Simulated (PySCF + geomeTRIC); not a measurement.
These are B3LYP-D3(BJ)/def2-TZVP (PySCF + geomeTRIC) values and carry that method's errors. fastk is a local helper that only speeds up exchange builds. No frequencies were computed at this level.

```python
import json, numpy as np
from pyscf import gto, dft
from fastk import lowrank_exchange
atoms = """
Si    -2.227914    -0.331123     0.171157
Ga    -0.045115    -0.483581    -1.231690
Si     2.230467     0.247975    -0.209574
H     -3.289037    -1.265481    -0.272391
H     -2.178494    -0.499112     1.640571
H     -2.816699     1.018048    -0.023793
H      2.716015     1.469529    -0.898755
H      3.313775    -0.744154    -0.404530
H      2.297001     0.587897     1.229003
"""
def scf(charge, spin, dm0=None):
    mol = gto.M(atom=atoms, basis='def2-tzvp', ecp={}, charge=charge, spin=spin, verbose=3, max_memory=5040)
    mf = dft.KS(mol, xc='b3lyp').density_fit(auxbasis="def2-universal-jkfit")
    mf.disp = 'd3bj'
    mf.grids.level = 3
    mf.conv_tol = 1e-8
    mf.max_cycle = 60
    mf.kernel(dm0)
    if not mf.converged:
        mf = mf.newton().run(mf.mo_coeff, mf.mo_occ).undo_soscf()
    return mf
mf = scf(0, 1)
lowrank_exchange(mf)  # same exchange matrices as the stock routine, built faster for response steps
mo, _, stable, _ = mf.stability(return_status=True)
if not stable:
    mf.kernel(mf.make_rdm1(mo, mf.mo_occ))
del mf.get_jk
from pyscf.geomopt.geometric_solver import kernel as optimize
path = []
done, mol = optimize(mf, maxsteps=80, assert_convergence=False, callback=lambda env: path.append((env["energy"], bool(env["g_scanner"].converged))))
res = dict(converged=bool(done and path[-1][1]), energy=path[-1][0], path=[e for e, c in path], xyz=mol.atom_coords(unit="Angstrom").tolist(), nao=mol.nao)
json.dump(res, open("result.json", "w"))
```

Output:

```
converged SCF energy = -2507.52637755935  <S^2> = 0.75371313  2S+1 = 2.0037097
<class 'pyscf.df.df_jk.DFUKS'> wavefunction is stable in the internal stability analysis
Geometry optimization cycle 1
converged SCF energy = -2507.52637755931  <S^2> = 0.75371321  2S+1 = 2.0037098
cycle 1: E = -2507.52637756  dE = -2507.53  norm(grad) = 0.0194771
Geometry optimization cycle 2
converged SCF energy = -2507.53125211139  <S^2> = 0.7531615  2S+1 = 2.003159
cycle 2: E = -2507.53125211  dE = -0.00487455  norm(grad) = 0.00871026
Geometry optimization cycle 3
converged SCF energy = -2507.53204776352  <S^2> = 0.75284689  2S+1 = 2.0028449
cycle 3: E = -2507.53204776  dE = -0.000795652  norm(grad) = 0.00239665
Geometry optimization cycle 4
converged SCF energy = -2507.53214534315  <S^2> = 0.75288065  2S+1 = 2.0028786
cycle 4: E = -2507.53214534  dE = -9.75796e-05  norm(grad) = 0.00129655
Geometry optimization cycle 5
converged SCF energy = -2507.53216638098  <S^2> = 0.75287107  2S+1 = 2.002869
cycle 5: E = -2507.53216638  dE = -2.10378e-05  norm(grad) = 0.000695425
Geometry optimization cycle 6
converged SCF energy = -2507.53217869093  <S^2> = 0.75285821  2S+1 = 2.0028562
cycle 6: E = -2507.53217869  dE = -1.23099e-05  norm(grad) = 0.000422772
Geometry optimization cycle 7
converged SCF energy = -2507.53218294989  <S^2> = 0.75285671  2S+1 = 2.0028547
cycle 7: E = -2507.53218295  dE = -4.25896e-06  norm(grad) = 0.000352203
Geometry optimization cycle 8
converged SCF energy = -2507.53218613301  <S^2> = 0.75286055  2S+1 = 2.0028585
cycle 8: E = -2507.53218613  dE = -3.18312e-06  norm(grad) = 0.000188313
Geometry optimization cycle 9
converged SCF energy = -2507.53218714818  <S^2> = 0.75286404  2S+1 = 2.002862
cycle 9: E = -2507.53218715  dE = -1.01517e-06  norm(grad) = 0.000126021
Geometry optimization cycle 10
converged SCF energy = -2507.53218801755  <S^2> = 0.75286692  2S+1 = 2.0028649
cycle 10: E = -2507.53218802  dE = -8.69372e-07  norm(grad) = 0.000154094
Geometry optimization cycle 11
converged SCF energy = -2507.53218898497  <S^2> = 0.75286837  2S+1 = 2.0028663
cycle 11: E = -2507.53218898  dE = -9.6742e-07  norm(grad) = 0.000225879
Geometry optimization cycle 12
converged SCF energy = -2507.53219024824  <S^2> = 0.75286792  2S+1 = 2.0028659
cycle 12: E = -2507.53219025  dE = -1.26327e-06  norm(grad) = 0.000295378
Geometry optimization cycle 13
converged SCF energy = -2507.53219239994  <S^2> = 0.75286535  2S+1 = 2.0028633
cycle 13: E = -2507.5321924  dE = -2.1517e-06  norm(grad) = 0.000402645
Geometry optimization cycle 14
converged SCF energy = -2507.53219640463  <S^2> = 0.75285954  2S+1 = 2.0028575
cycle 14: E = -2507.5321964  dE = -4.00468e-06  norm(grad) = 0.000608763
Geometry optimization cycle 15
converged SCF energy = -2507.53220122926  <S^2> = 0.75285613  2S+1 = 2.0028541
cycle 15: E = -2507.53220123  dE = -4.82463e-06  norm(grad) = 0.000635796
Geometry optimization cycle 16
converged SCF energy = -2507.53221412205  <S^2> = 0.75285309  2S+1 = 2.0028511
cycle 16: E = -2507.53221412  dE = -1.28928e-05  norm(grad) = 0.00051192
Geometry optimization cycle 17
converged SCF energy = -2507.53222349307  <S^2> = 0.75285597  2S+1 = 2.0028539
cycle 17: E = -2507.53222349  dE = -9.37102e-06  norm(grad) = 0.000448575
Geometry optimization cycle 18
converged SCF energy = -2507.5322336718  <S^2> = 0.7528697  2S+1 = 2.0028676
cycle 18: E = -2507.53223367  dE = -1.01787e-05  norm(grad) = 0.00104851
Geometry optimization cycle 19
converged SCF energy = -2507.53224297909  <S^2> = 0.75286847  2S+1 = 2.0028664
cycle 19: E = -2507.53224298  dE = -9.30729e-06  norm(grad) = 0.000840459
Geometry optimization cycle 20
converged SCF energy = -2507.53225592171  <S^2> = 0.75288138  2S+1 = 2.0028793
cycle 20: E = -2507.53225592  dE = -1.29426e-05  norm(grad) = 0.00103539
Geometry optimization cycle 21
converged SCF energy = -2507.53225979141  <S^2> = 0.75285473  2S+1 = 2.0028527
cycle 21: E = -2507.53225979  dE = -3.8697e-06  norm(grad) = 0.000681246
Geometry optimization cycle 22
converged SCF energy = -2507.53226734365  <S^2> = 0.75286117  2S+1 = 2.0028591
cycle 22: E = -2507.53226734  dE = -7.55224e-06  norm(grad) = 0.000334882
Geometry optimization cycle 23
converged SCF energy = -2507.53226958848  <S^2> = 0.75286401  2S+1 = 2.002862
cycle 23: E = -2507.53226959  dE = -2.24484e-06  norm(grad) = 0.000316737
Geometry optimization cycle 24
converged SCF energy = -2507.53227193959  <S^2> = 0.75286159  2S+1 = 2.0028595
cycle 24: E = -2507.53227194  dE = -2.35111e-06  norm(grad) = 0.000193384
Geometry optimization cycle 25
converged SCF energy = -2507.53227337656  <S^2> = 0.75285913  2S+1 = 2.0028571
cycle 25: E = -2507.53227338  dE = -1.43696e-06  norm(grad) = 9.35828e-05
Geometry optimization cycle 26
converged SCF energy = -2507.53227349426  <S^2> = 0.75285887  2S+1 = 2.0028568
cycle 26: E = -2507.53227349  dE = -1.17705e-07  norm(grad) = 4.81382e-05
Geometry optimization cycle 27
converged SCF energy = -2507.53227356766  <S^2> = 0.75285947  2S+1 = 2.0028574
cycle 27: E = -2507.53227357  dE = -7.33999e-08  norm(grad) = 8.09917e-05
Geometry optimization cycle 28
converged SCF energy = -2507.53227370909  <S^2> = 0.75285987  2S+1 = 2.0028578
cycle 28: E = -2507.53227371  dE = -1.41428e-07  norm(grad) = 8.44949e-05
Geometry optimization cycle 29
converged SCF energy = -2507.53227409207  <S^2> = 0.75286093  2S+1 = 2.0028589
cycle 29: E = -2507.53227409  dE = -3.8298e-07  norm(grad) = 0.000139335
Geometry optimization cycle 30
converged SCF energy = -2507.53227465277  <S^2> = 0.7528613  2S+1 = 2.0028593
cycle 30: E = -2507.53227465  dE = -5.60698e-07  norm(grad) = 0.000220015
Geometry optimization cycle 31
converged SCF energy = -2507.53227503741  <S^2> = 0.75286031  2S+1 = 2.0028583
cycle 31: E = -2507.53227504  dE = -3.84636e-07  norm(grad) = 0.000216322
Geometry optimization cycle 32
converged SCF energy = -2507.53227522732  <S^2> = 0.75285793  2S+1 = 2.0028559
cycle 32: E = -2507.53227523  dE = -1.89911e-07  norm(grad) = 0.00012787
Geometry optimization cycle 33
converged SCF energy = -2507.53227521734  <S^2> = 0.75285633  2S+1 = 2.0028543
cycle 33: E = -2507.53227522  dE = 9.97898e-09  norm(grad) = 4.11603e-05
Geometry optimization cycle 34
converged SCF energy = -2507.5322752275  <S^2> = 0.75285588  2S+1 = 2.0028538
cycle 34: E = -2507.53227523  dE = -1.01581e-08  norm(grad) = 1.05144e-05
<class 'geometric.internal.Distance'> : 8
<class 'geometric.internal.Angle'> : 13
<class 'geometric.internal.Dihedral'> : 6
<class 'geometric.internal.TranslationX'> : 1
<class 'geometric.internal.TranslationY'> : 1
<class 'geometric.internal.TranslationZ'> : 1
<class 'geometric.internal.RotationA'> : 1
<class 'geometric.internal.RotationB'> : 1
<class 'geometric.internal.RotationC'> : 1
Step    0 : Gradient = 6.492e-03/1.302e-02 (rms/max) Energy = -2507.5263775593
Step    1 : Displace = 1.017e-01/1.390e-01 (rms/max) Trust = 1.000e-01 (=) Grad = 2.903e-03/7.068e-03 (rms/max) E (change) = -2507.5312521114 (-4.875e-03) Quality = 1.408
Step    2 : Displace = 6.677e-02/9.444e-02 (rms/max) Trust = 1.414e-01 (+) Grad = 7.989e-04/1.689e-03 (rms/max) E (change) = -2507.5320477635 (-7.957e-04) Quality = 0.794
Step    3 : Displace = 2.086e-02/2.865e-02 (rms/max) Trust = 2.000e-01 (+) Grad = 4.322e-04/8.553e-04 (rms/max) E (change) = -2507.5321453431 (-9.758e-05) Quality = 1.141
Step    4 : Displace = 9.007e-03/1.452e-02 (rms/max) Trust = 2.828e-01 (+) Grad = 2.318e-04/5.147e-04 (rms/max) E (change) = -2507.5321663810 (-2.104e-05) Quality = 1.457
Step    5 : Displace = 1.108e-02/1.966e-02 (rms/max) Trust = 3.000e-01 (+) Grad = 1.409e-04/2.404e-04 (rms/max) E (change) = -2507.5321786909 (-1.231e-05) Quality = 1.237
Step    6 : Displace = 6.907e-03/1.264e-02 (rms/max) Trust = 3.000e-01 (=) Grad = 1.174e-04/2.070e-04 (rms/max) E (change) = -2507.5321829499 (-4.259e-06) Quality = 1.457
Step    7 : Displace = 8.273e-03/1.408e-02 (rms/max) Trust = 3.000e-01 (=) Grad = 6.277e-05/1.095e-04 (rms/max) E (change) = -2507.5321861330 (-3.183e-06) Quality = 1.234
Step    8 : Displace = 4.072e-03/6.568e-03 (rms/max) Trust = 3.000e-01 (=) Grad = 4.201e-05/7.231e-05 (rms/max) E (change) = -2507.5321871482 (-1.015e-06) Quality = 1.350
Step    9 : Displace = 4.529e-03/6.254e-03 (rms/max) Trust = 3.000e-01 (=) Grad = 5.136e-05/8.462e-05 (rms/max) E (change) = -2507.5321880175 (-8.694e-07) Quality = 1.368
Step   10 : Displace = 6.740e-03/1.004e-02 (rms/max) Trust = 3.000e-01 (=) Grad = 7.529e-05/1.249e-04 (rms/max) E (change) = -2507.5321889850 (-9.674e-07) Quality = 1.297
Step   11 : Displace = 9.363e-03/1.446e-02 (rms/max) Trust = 3.000e-01 (=) Grad = 9.846e-05/1.646e-04 (rms/max) E (change) = -2507.5321902482 (-1.263e-06) Quality = 1.348
Step   12 : Displace = 1.484e-02/2.304e-02 (rms/max) Trust = 3.000e-01 (=) Grad = 1.342e-04/2.221e-04 (rms/max) E (change) = -2507.5321923999 (-2.152e-06) Quality = 1.455
Step   13 : Displace = 3.261e-02/4.998e-02 (rms/max) Trust = 3.000e-01 (=) Grad = 2.029e-04/3.330e-04 (rms/max) E (change) = -2507.5321964046 (-4.005e-06) Quality = 1.232
Step   14 : Displace = 2.274e-02/3.405e-02 (rms/max) Trust = 3.000e-01 (=) Grad = 2.119e-04/3.519e-04 (rms/max) E (change) = -2507.5322012293 (-4.825e-06) Quality = 1.747
Step   15 : Displace = 5.442e-02/8.507e-02 (rms/max) Trust = 3.000e-01 (=) Grad = 1.706e-04/3.224e-04 (rms/max) E (change) = -2507.5322141221 (-1.289e-05) Quality = 1.567
Step   16 : Displace = 4.543e-02/7.275e-02 (rms/max) Trust = 3.000e-01 (=) Grad = 1.495e-04/2.733e-04 (rms/max) E (change) = -2507.5322234931 (-9.371e-06) Quality = 1.885
Step   17 : Displace = 1.154e-01/1.823e-01 (rms/max) Trust = 3.000e-01 (=) Grad = 3.495e-04/7.486e-04 (rms/max) E (change) = -2507.5322336718 (-1.018e-05) Quality = 1.119
Step   18 : Displace = 6.986e-03/1.393e-02 (rms/max) Trust = 3.000e-01 (=) Grad = 2.802e-04/6.016e-04 (rms/max) E (change) = -2507.5322429791 (-9.307e-06) Quality = 1.641
Step   19 : Displace = 1.062e-01/1.691e-01 (rms/max) Trust = 3.000e-01 (=) Grad = 3.451e-04/5.944e-04 (rms/max) E (change) = -2507.5322559217 (-1.294e-05) Quality = 0.814
Step   20 : Displace = 3.909e-02/6.487e-02 (rms/max) Trust = 3.000e-01 (=) Grad = 2.271e-04/4.508e-04 (rms/max) E (change) = -2507.5322597914 (-3.870e-06) Quality = 0.269
Step   21 : Displace = 2.437e-02/4.009e-02 (rms/max) Trust = 3.000e-01 (=) Grad = 1.116e-04/2.355e-04 (rms/max) E (change) = -2507.5322673436 (-7.552e-06) Quality = 1.260
Step   22 : Displace = 3.252e-02/5.409e-02 (rms/max) Trust = 3.000e-01 (=) Grad = 1.056e-04/2.076e-04 (rms/max) E (change) = -2507.5322695885 (-2.245e-06) Quality = 0.844
Step   23 : Displace = 4.425e-03/7.929e-03 (rms/max) Trust = 3.000e-01 (=) Grad = 6.446e-05/1.241e-04 (rms/max) E (change) = -2507.5322719396 (-2.351e-06) Quality = 1.503
Step   24 : Displace = 9.776e-03/1.750e-02 (rms/max) Trust = 3.000e-01 (=) Grad = 3.119e-05/5.501e-05 (rms/max) E (change) = -2507.5322733766 (-1.437e-06) Quality = 0.959
Step   25 : Displace = 1.329e-03/1.807e-03 (rms/max) Trust = 3.000e-01 (=) Grad = 1.605e-05/2.751e-05 (rms/max) E (change) = -2507.5322734943 (-1.177e-07) Quality = 1.122
Step   26 : Displace = 4.719e-03/8.151e-03 (rms/max) Trust = 3.000e-01 (=) Grad = 2.700e-05/5.262e-05 (rms/max) E (change) = -2507.5322735677 (-7.340e-08) Quality = 0.419
Step   27 : Displace = 2.773e-03/4.103e-03 (rms/max) Trust = 3.000e-01 (=) Grad = 2.816e-05/4.783e-05 (rms/max) E (change) = -2507.5322737091 (-1.414e-07) Quality = 1.395
Step   28 : Displace = 8.233e-03/1.141e-02 (rms/max) Trust = 3.000e-01 (=) Grad = 4.644e-05/8.455e-05 (rms/max) E (change) = -2507.5322740921 (-3.830e-07) Quality = 1.221
Step   29 : Displace = 2.049e-02/2.832e-02 (rms/max) Trust = 3.000e-01 (=) Grad = 7.334e-05/1.437e-04 (rms/max) E (change) = -2507.5322746528 (-5.607e-07) Quality = 0.925
Step   30 : Displace = 2.212e-02/3.047e-02 (rms/max) Trust = 3.000e-01 (=) Grad = 7.211e-05/1.344e-04 (rms/max) E (change) = -2507.5322750374 (-3.846e-07) Quality = 0.735
Step   31 : Displace = 2.632e-02/3.616e-02 (rms/max) Trust = 3.000e-01 (=) Grad = 4.262e-05/8.650e-05 (rms/max) E (change) = -2507.5322752273 (-1.899e-07) Quality = 0.331
Step   32 : Displace = 9.266e-03/1.298e-02 (rms/max) Trust = 3.000e-01 (=) Grad = 1.372e-05/3.059e-05 (rms/max) E (change) = -2507.5322752173 (+9.979e-09) Quality = -0.057
Step   33 : Displace = 9.558e-04/1.717e-03 (rms/max) Trust = 4.633e-03 (-) Grad = 3.505e-06/6.583e-06 (rms/max) E (change) = -2507.5322752275 (-1.016e-08) Quality = 0.380
Converged! =D
```

Cost: roughly 13 core-minutes.
